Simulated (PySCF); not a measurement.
Gas-phase reaction: 2 SeO2 + 2 GeO ⇌ 2 GeSe + 3 O2

Computed with PySCF and rigid-rotor harmonic-oscillator thermochemistry at 1 bar. † marks an energy on the PBE0/def2-TZVP geometry and frequencies; other levels use their own. CCSD(T) freezes the core. Open shells (unrestricted): O2 (multiplicity 3); the rest are closed-shell singlets. Ge, Se: all electrons, no relativistic terms. CCSD(T) isn't extrapolated to the basis-set limit; its ΔH°(298 K) is 329.5 kJ in def2-SVP and 520.1 kJ in def2-TZVPP. The harmonic model lacks anharmonicity and excited electronic states, which grow with temperature; levels with a mode under 35 cm⁻¹ are left out. Warning, large T1 diagnostic: GeO, SeO2 (CCSD(T)/def2-SVP†, CCSD(T)/def2-TZVPP†).

ΔH° and ΔS° at 298 K: CCSD(T)/def2-SVP† 329 kJ, 138 J/K; CCSD(T)/def2-TZVPP† 520 kJ, 138 J/K; M06-2X/def2-TZVP† 404 kJ, 138 J/K; PBE/def2-SVP 380 kJ, 136 J/K; PBE0/def2-QZVP† 407 kJ, 138 J/K; PBE0/def2-SVP† 247 kJ, 138 J/K.

Question: With the heat capacities included, give log10 K (1 bar) at 500, 600, 1200, 1400, 2000 K from CCSD(T)/def2-SVP†, CCSD(T)/def2-TZVPP†, M06-2X/def2-TZVP†, PBE/def2-SVP, PBE0/def2-QZVP†, PBE0/def2-SVP†.

Answer: 
```tsv
T (K)	CCSD(T)/def2-SVP†	CCSD(T)/def2-TZVPP†	M06-2X/def2-TZVP†	PBE/def2-SVP	PBE0/def2-QZVP†	PBE0/def2-SVP†
500	-27.2	-47.1	-35.0	-32.6	-35.3	-18.6
600	-21.4	-38.0	-27.9	-26.0	-28.2	-14.3
1200	-7.1	-15.4	-10.3	-9.5	-10.5	-3.5
1400	-5.1	-12.2	-7.9	-7.1	-8.0	-2.0
2000	-1.4	-6.4	-3.4	-2.9	-3.5	0.7
```
